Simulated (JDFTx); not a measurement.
An input for JDFTx (a modified build) (Co(100), linear PCM (GLSSA13), water, 1 M NaF; bohr, hartree) and the course of its log:

```
lattice \
  4.6946188891 0.0000000000 0.0000000000 \
  0.0000000000 4.6946188891 0.0000000000 \
  0.0000000000 0.0000000000 43.4637008664
coords-type Lattice
ion Co 0.0000000000 0.0000000000 -0.1527526090 0
ion Co 0.5000000000 0.5000000000 -0.0763763040 0
ion Co 0.0000000000 0.0000000000 0.0000000000 0
ion Co 0.5000000000 0.5000000000 0.0763763040 0
ion Co 0.0000000000 0.0000000000 0.1527526090 0
ion-species pseudo/co_pbe_v1.2.upf
elec-cutoff 20 100
elec-ex-corr gga-PBE
coulomb-interaction Slab 001
coulomb-truncation-embed 0 0 0
kpoint-folding 10 10 1
elec-smearing Fermi 0.004
elec-n-bands 58
spintype z-spin
elec-initial-magnetization 8.5 no
initial-magnetic-moments Co 1.7 1.7 1.7 1.7 1.7
elec-initial-charge -0.0616
electronic-scf nIterations 100 energyDiffThreshold 1e-08 mixFraction 0.3
fluid LinearPCM
pcm-variant GLSSA13
fluid-solvent H2O
fluid-cation Na+ 1
fluid-anion F- 1
fluid-minimize nIterations 400 knormThreshold 1e-11
wavefunction read f0.wfns
elec-initial-eigenvals f0.eigenvals
fluid-initial-state f0.fluidState
dump-name f0_q0.$VAR
dump End State Ecomponents EigStats BandEigs Forces ElecDensity IonicPositions Fillings Kpoints Dtot FluidDebug BoundCharge FluidDensity
```

```
[one cycle in 5 is shown, and the last three; fluid-solver lines are left out]
	FillingsUpdate:  mu: -0.243270386  nElectrons: 84.938400  magneticMoment: [ Abs: 9.62208  Tot: +8.85210 ]
SCF: Cycle:  0   F: -741.686301426654268   dF: +1.733e+00   |Residual|: 5.937e-01   |deigs|: 2.788e-03
	FillingsUpdate:  mu: -0.210249098  nElectrons: 84.938400  magneticMoment: [ Abs: 9.47314  Tot: +8.79664 ]
SCF: Cycle:  5   F: -743.397526693955797   dF: -6.424e-03   |Residual|: 1.233e-01   |deigs|: 5.401e-03
	FillingsUpdate:  mu: -0.180085495  nElectrons: 84.938400  magneticMoment: [ Abs: 9.57391  Tot: +8.81709 ]
SCF: Cycle: 10   F: -743.421278647809913   dF: -3.192e-04   |Residual|: 5.667e-03   |deigs|: 5.162e-03
	FillingsUpdate:  mu: -0.172129237  nElectrons: 84.938400  magneticMoment: [ Abs: 9.60580  Tot: +8.83112 ]
SCF: Cycle: 15   F: -743.421467142719280   dF: -2.923e-05   |Residual|: 2.168e-03   |deigs|: 6.332e-04
	FillingsUpdate:  mu: -0.173867214  nElectrons: 84.938400  magneticMoment: [ Abs: 9.60251  Tot: +8.84064 ]
SCF: Cycle: 20   F: -743.421480182367418   dF: -1.280e-06   |Residual|: 4.058e-04   |deigs|: 1.174e-03
	FillingsUpdate:  mu: -0.173393942  nElectrons: 84.938400  magneticMoment: [ Abs: 9.60165  Tot: +8.84235 ]
SCF: Cycle: 25   F: -743.421482702740377   dF: +1.024e-07   |Residual|: 2.902e-04   |deigs|: 3.298e-04
	FillingsUpdate:  mu: -0.173541463  nElectrons: 84.938400  magneticMoment: [ Abs: 9.60125  Tot: +8.84149 ]
SCF: Cycle: 30   F: -743.421482730266234   dF: +1.923e-07   |Residual|: 3.765e-04   |deigs|: 3.180e-04
	FillingsUpdate:  mu: -0.173493338  nElectrons: 84.938400  magneticMoment: [ Abs: 9.60129  Tot: +8.84113 ]
SCF: Cycle: 35   F: -743.421482985799116   dF: -6.962e-08   |Residual|: 4.693e-05   |deigs|: 8.746e-05
	FillingsUpdate:  mu: -0.173513148  nElectrons: 84.938400  magneticMoment: [ Abs: 9.60134  Tot: +8.84109 ]
SCF: Cycle: 40   F: -743.421482884129659   dF: +6.164e-08   |Residual|: 1.451e-04   |deigs|: 3.754e-05
	FillingsUpdate:  mu: -0.173496560  nElectrons: 84.938400  magneticMoment: [ Abs: 9.60133  Tot: +8.84108 ]
SCF: Cycle: 45   F: -743.421482986800243   dF: -1.519e-07   |Residual|: 5.612e-05   |deigs|: 2.456e-05
	FillingsUpdate:  mu: -0.173485867  nElectrons: 84.938400  magneticMoment: [ Abs: 9.60133  Tot: +8.84108 ]
SCF: Cycle: 50   F: -743.421482998640727   dF: -2.512e-08   |Residual|: 3.226e-05   |deigs|: 2.134e-05
	FillingsUpdate:  mu: -0.173498734  nElectrons: 84.938400  magneticMoment: [ Abs: 9.60132  Tot: +8.84108 ]
SCF: Cycle: 55   F: -743.421482892134463   dF: +9.372e-08   |Residual|: 1.834e-04   |deigs|: 1.319e-05
	FillingsUpdate:  mu: -0.173484334  nElectrons: 84.938400  magneticMoment: [ Abs: 9.60132  Tot: +8.84108 ]
SCF: Cycle: 60   F: -743.421482994143844   dF: -2.317e-08   |Residual|: 6.262e-05   |deigs|: 1.954e-05
	FillingsUpdate:  mu: -0.173484665  nElectrons: 84.938400  magneticMoment: [ Abs: 9.60132  Tot: +8.84108 ]
SCF: Cycle: 65   F: -743.421482979197663   dF: +3.382e-09   |Residual|: 1.001e-04   |deigs|: 1.109e-05
	FillingsUpdate:  mu: -0.173493339  nElectrons: 84.938400  magneticMoment: [ Abs: 9.60132  Tot: +8.84108 ]
SCF: Cycle: 70   F: -743.421482985015359   dF: -1.386e-07   |Residual|: 8.807e-05   |deigs|: 1.265e-05
	FillingsUpdate:  mu: -0.173496755  nElectrons: 84.938400  magneticMoment: [ Abs: 9.60132  Tot: +8.84108 ]
SCF: Cycle: 75   F: -743.421482984509680   dF: -2.260e-07   |Residual|: 1.002e-04   |deigs|: 2.066e-05
	FillingsUpdate:  mu: -0.173486046  nElectrons: 84.938400  magneticMoment: [ Abs: 9.60132  Tot: +8.84108 ]
SCF: Cycle: 80   F: -743.421482951438179   dF: +3.140e-08   |Residual|: 1.374e-04   |deigs|: 1.307e-05
	FillingsUpdate:  mu: -0.173492313  nElectrons: 84.938400  magneticMoment: [ Abs: 9.60132  Tot: +8.84108 ]
SCF: Cycle: 85   F: -743.421482980578162   dF: -4.164e-08   |Residual|: 8.955e-05   |deigs|: 1.897e-05
	FillingsUpdate:  mu: -0.173516356  nElectrons: 84.938400  magneticMoment: [ Abs: 9.60132  Tot: +8.84108 ]
SCF: Cycle: 90   F: -743.421482937478004   dF: +1.948e-08   |Residual|: 1.413e-04   |deigs|: 3.673e-05
	FillingsUpdate:  mu: -0.173486010  nElectrons: 84.938400  magneticMoment: [ Abs: 9.60132  Tot: +8.84108 ]
SCF: Cycle: 95   F: -743.421482975172466   dF: +1.189e-08   |Residual|: 1.041e-04   |deigs|: 6.720e-06
	FillingsUpdate:  mu: -0.173490776  nElectrons: 84.938400  magneticMoment: [ Abs: 9.60132  Tot: +8.84108 ]
SCF: Cycle: 97   F: -743.421482978750760   dF: -3.505e-08   |Residual|: 9.770e-05   |deigs|: 3.328e-05
	FillingsUpdate:  mu: -0.173485989  nElectrons: 84.938400  magneticMoment: [ Abs: 9.60132  Tot: +8.84108 ]
SCF: Cycle: 98   F: -743.421482985458397   dF: -6.708e-09   |Residual|: 9.560e-05   |deigs|: 2.124e-05
	FillingsUpdate:  mu: -0.173497785  nElectrons: 84.938400  magneticMoment: [ Abs: 9.60132  Tot: +8.84108 ]
SCF: Cycle: 99   F: -743.421482872900356   dF: +1.126e-07   |Residual|: 1.955e-04   |deigs|: 1.241e-05
SCF: None of the convergence criteria satisfied after 100 iterations.
IonicMinimize: Iter:   0  F: -743.421482872900356  |grad|_K:  0.000e+00
IonicMinimize: Converged (|grad|_K<1.000000e-04).
```

This run gave no converged result. The loop ran out of cycles short of its threshold. It has stalled and not diverged: the last ten energies span 1e-07 Ha, so the total is near its end, but levels, forces and charges aren't shown converged.
